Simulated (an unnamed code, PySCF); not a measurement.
Gas-phase reaction in SMILES: CC(C)O [propan-2-ol] -> CC(C)[O] + H atom (the H-O bond at the site shown breaks; other sites are not compared here)
Structures are relaxed separately at B3LYP-D3(BJ)/def2-TZVP in the unnamed code, one conformer each, not searched for the lowest.

Quantity: bond dissociation energy (enthalpy at 298 K, with B3LYP-D3(BJ) rigid-rotor harmonic-oscillator terms from PySCF), in kJ/mol. Valence correlation only, unless marked. Open shells are spin-unrestricted. Spin-orbit coupling is left out. Non-relativistic. CBS(X,Y): correlation extrapolated as X^-3; Hartree-Fock from the larger set. The bracket is a focal-point correction in the basis named.

| level | program | bond dissociation energy (kJ/mol) |
|---|---|---|
| HF-D3(BJ)/def2-TZVPD | PySCF + dftd3 | 306.5 |

Problem. Predict the RI-MP2/CBS(cc-pVTZ,cc-pVQZ)+[CCSD(T)-MP2]/cc-pVDZ result (unnamed code).

Solution. 453.9 kJ/mol, so HF-D3(BJ)/def2-TZVPD differs from it by -147.4 kJ/mol.
